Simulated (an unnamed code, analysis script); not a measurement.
# Magnetovolume effects in MnBr2, part 2 of 2

Aim: follow the moments and energy of MnBr2 as the cell is scaled, from three starts.

unnamed code; PBE with U = 5.2 eV on Mn d, PAW set soft_2.

So far, largest spin moment in the atom's sphere (μB): step 3 (factor 0.8, typed moments) 4.39; step 4 (factor 0.8, starting moments cut to 30 %) 4.39; step 5 (scale 0.9) 4.50; step 6 (scale 1) 4.58.

The database entry behind the starting cell has ideal inner coordinates that were not refined, so it need not match the best structure at ambient conditions.

## Step 7: Factor 1.1, typed moments

Level of this step: unnamed-code DFT, collinear, cell scaled evenly; PBE+U, PAW default (unnamed code).

Input file input.yaml:

```yaml
crystal:
  lattice:
    - [3.94331004, 0.0, 0.0]
    - [-1.97165502, 3.41500667, 0.0]
    - [0.0, 0.0, 6.38981391]
  atoms:
    - { symbol: Mn, position: [0.0, 0.0, 0.0], spin: 4.5 }
    - { symbol: Br, position: [0.3333333333, 0.6666666667, 0.25] }
    - { symbol: Br, position: [0.6666666667, 0.3333333333, 0.75] }
magnetization:
  spin_polarized: true
kpoints:
  mp_grid: { grid: [6, 6, 3] }
hamiltonian:
  xc: pbe
  hubbard: { sites: [{ species: Mn, l: d, u_eff: 5.2 }] }
scf:
  occupations: { method: fermi_dirac, width: 0.02 }
  max_iter: 120
  convergence: { dr2_threshold: 1.0e-08 }
basis:
  ecutwfc: 420.0
output:
  stress: true
```

Launch:

```console
$ dft run input.yaml --threads 1 --pin off --max-ram 2048MiB --backend cpu --events-out ev --progress --plain --runs-dir out
```

Numbers of over 12 decimals in the logs are rounded to 6 here.

The program printed:

```text
[...]
Crystal: 3 atoms, lattice volume = 86.048 Å³
Basis set: ecut = 420 eV, 1713 PW (Γ)
Bands: 21, of which v1, the nominal top of the filled ones, is band 15 counted from 1 (14 counted from 0)
Symmetry: 12 space group operations
[...]
k-points: 17 of 108
[...]
Free energy (F): -9466.832414 eV
[...]
Internal energy: -9466.832414 eV  (E = F + TS)
E sigma→0 (E₀):  -9466.832414 eV
Fermi energy:    5.018926 eV
[...]
--- Stress (GPa, compression-positive) ---
       -0.514699       0.000000      -0.000000
       -0.000000      -0.514699       0.000000
       -0.000000       0.000000      -1.152817
  P = ⅓ Tr σ = -0.7274 GPa (-7.274 kbar)
Occupation matrices written to <dir>
[key lines of the parts left out:]
SCF converged after 12 iterations
Magnetization: 5.0000 μB (17.0000 up, 12.0000 down)
```

Wall time 1.9 s (1 thread of AMD EPYC 9R45, shared host); peak memory 0.44 GiB.

It ends ferromagnetic, with 4.65 μB on the largest site.

For the largest spin moment in the atom's sphere, step 3 gave 4.39 μB; this run, with scale 1.1, gives 4.65 μB (+6 %).

## Step 8: Factor 1.16, no spin

input.yaml, the sections that differ from step 7:

```yaml
crystal:
  lattice:
    - [4.01374113, 0.0, 0.0]
    - [-2.00687057, 3.47600179, 0.0]
    - [0.0, 0.0, 6.50394179]
  atoms:
    - { symbol: Mn, position: [0.0, 0.0, 0.0] }
    - { symbol: Br, position: [0.3333333333, 0.6666666667, 0.25] }
    - { symbol: Br, position: [0.6666666667, 0.3333333333, 0.75] }
# kpoints, hamiltonian, scf, basis, output: as in step 7
# magnetization: removed
```

The program printed:

```text
[...]
Crystal: 3 atoms, lattice volume = 90.742 Å³
Basis set: ecut = 420 eV, 1785 PW (Γ)
Bands: 19, of which v1, the nominal top of the filled ones, is band 15 counted from 1 (14 counted from 0)
Symmetry: 12 space group operations
[...]
k-points: 17 of 108
[...]
Free energy (F): -9461.303602 eV
[...]
Internal energy: -9461.288704 eV  (E = F + TS)
E sigma→0 (E₀):  -9461.296153 eV
Entropy (-TS):   -0.014898 eV (-4.966 meV/atom)
Fermi energy:    2.938815 eV
[...]
--- Stress (GPa, compression-positive) ---
       -7.051916       0.000000       0.000000
        0.000000      -7.051916      -0.000000
        0.000000      -0.000000      -7.857551
  P = ⅓ Tr σ = -7.3205 GPa (-73.205 kbar)
Occupation matrices written to <dir>
[key lines of the parts left out:]
SCF converged after 36 iterations
```

The job ended after 2.3 s (1 thread; peak memory 0.39 GiB).

This is the reference without moments at this size.

The other 18 runs of this kind were made alike; their results stand in the table below.

## Step 9: A run with settings changed

A test of how the program answers to a changed input.

input.yaml, the sections that differ from step 8:

```yaml
crystal:
  lattice:
    - [3.54617387, 0.0, 0.0]
    - [-1.77308693, 3.07107666, 0.0]
    - [0.0, 0.0, 5.74628698]
  atoms:
    - { symbol: Mn, position: [0.0, 0.0, 0.0], spin: 4.5 }
    - { symbol: Br, position: [0.3333333333, 0.6666666667, 0.25] }
    - { symbol: Br, position: [0.6666666667, 0.3333333333, 0.75] }
magnetization:
  spin_polarized: true
hamiltonian:
  xc: pbe96
  hubbard: { sites: [{ species: Mn, l: d, u_eff: 5.2 }] }
# kpoints, scf, basis, output: as in step 8
```

The program printed:

```text
Error: YAML parse error: error: line 15 column 7: hamiltonian.xc: unknown variant `pbe96`, expected one of `lda`, `lda-pw`, `pw92`, `pbe`, `pbesol`, `rpbe`, `revpbe`, `blyp`, `pbe0`, `revpbe0`, `b3lyp`, `b3lyp5`, `hse06`, `wpbeh`, `hiss`, `lc_wpbe`, `cam_b3lyp`, `hf`, `r2scan`, `r2scanh`, `r2scan0`, `r2scan50`
  --> <input>:15:7
   |
13 |   mp_grid: { grid: [6, 6, 3] }
14 | hamiltonian:
15 |   xc: pbe96
   |       ^ hamiltonian.xc: unknown variant `pbe96`, expected one of `lda`, `lda-pw`, `pw92`, `pbe`, `pbesol`, `rpbe`, `revpbe`, `blyp`, `pbe0`, `revpbe0`, `b3lyp`, `b3lyp5`, `hse06`, `wpbeh`, `hiss`, `lc_wpbe`, `cam_b3lyp`, `hf`, `r2scan`, `r2scanh`, `r2scan0`, `r2scan50`
16 |   hubbard: { sites: [{ species: Mn, l: d, u_eff: 5.2 }] }
17 | scf:
   |
```

Run time: 0.02 s. Hardware: 1 thread; peak memory 0.03 GiB.

The run ended with an error.

The program's message: “Error: YAML parse error: error: line 15 column 7: hamiltonian.xc: unknown variant `pbe96`, expected one of `lda`, `lda-pw`, `pw92`, `pbe`, `pbesol`, `rpbe`, `revpbe`, `blyp`, `pbe0`, `revpbe0`, `b3lyp …”

The change that led to it: hamiltonian.xc = "pbe96".

## Step 10: All sizes

| factor | E typed (meV/atom) | E small | E no spin | largest moment, typed (μB) | small | state, typed | state, small |
| --- | --- | --- | --- | --- | --- | --- | --- |
| 0.8 | 381.2 | 381.2 | 1669.9 | 4.39 | 4.39 | ferromagnetic | ferromagnetic |
| 0.85 | 229.6 | 229.6 | 1636.7 | 4.45 | 4.45 | ferromagnetic | ferromagnetic |
| 0.9 | 125.8 | 125.8 | 1632.2 | 4.50 | 4.50 | ferromagnetic | ferromagnetic |
| 0.95 | 58.4 | 58.4 | 1648.7 | 4.54 | 4.54 | ferromagnetic | ferromagnetic |
| 1 | 18.9 | 18.9 | 1680.5 | 4.58 | 4.58 | ferromagnetic | ferromagnetic |
| 1.05 | 1.1 | 1.1 | 1723.5 | 4.62 | 4.62 | ferromagnetic | ferromagnetic |
| 1.1 | 0.0 | 0.0 | 1774.5 | 4.65 | 4.65 | ferromagnetic | ferromagnetic |
| 1.16 | 15.5 | 15.5 | 1842.9 | 4.69 | 4.69 | ferromagnetic | ferromagnetic |

## Step 11: Outcome

| Property | Result |
| --- | --- |
| lowest run | factor 1.1, typed moments |
| largest moment, typed start | 4.39 μB at 0.8 to 4.69 μB at 1.16 |
| gain by magnetism | 1288.8 to 1827.4 meV/atom |

In words: From a factor of 0.8 to 1.16 the largest moment goes from 4.4 to 4.69 μB. Site moments are taken in spheres that grow with the cell, while the cell's net moment stays at 5 μB. Both magnetic starts, which share one pattern of signs, end on one state at every size; other orders were not tried. Without spin the lowest energy lies at 0.9, under the magnetic state's 1.1: moments expand the cell. The cell's shape and the atoms were not relaxed. The 24 scaled-cell runs took 46 s of wall time, added up. Under a U each run can settle in its own orbital filling.

[Logs and program files are shortened in this print: banners, set-up blocks, solver, clock and traceback lines can be left out without a mark of their own.]

[Logs are printed without paths, hosts, clocks, repeated set-up lines and the standing remarks that a program may print on its own settings, such as how far it seeks lower states.]

[Hosts, paths, dates, database ids (printed as entryN), source tags and the programs' standing remarks are cut or masked in the printed files.]

[Where the input sets lower_state_search to off, the program did not look for lower states, so one may exist.]
